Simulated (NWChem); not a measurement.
Molecule: CH$_{5}$NSi$_{2}$; SMILES C1=N[SiH2][SiH2]1

```xyz
9

C      1.3509    -0.3952     0.0000
N      1.2034     0.8827     0.0000
Si    -0.5922     1.0862     0.0000
Si    -0.3789    -1.2484     0.0000
H      2.3699    -0.8317     0.0000
H     -1.0844     1.8044     1.2134
H     -1.0844     1.8044    -1.2134
H     -0.7037    -2.0651     1.2124
H     -0.7037    -2.0651    -1.2124
```
Atoms are numbered in this order, from 1.

All runs: NWChem. Pople sets run with spherical d functions. The geometry was optimised at PBE0/def2-SVP. B3LYP is NWChem's, with the RPA form of VWN correlation. Vzz is the largest principal value of the second derivative of the potential at the nucleus (NWChem prints the opposite sign); η is the asymmetry. Non-relativistic.

For level B3LYP/6-31G*:

```yaml
Vzz N2 (a.u.): -0.943
```

**Question.** How do the values read with level Hartree-Fock/6-31G* instead?

**Answer.** The vzz N2 (a.u.) comes out as -1.062.
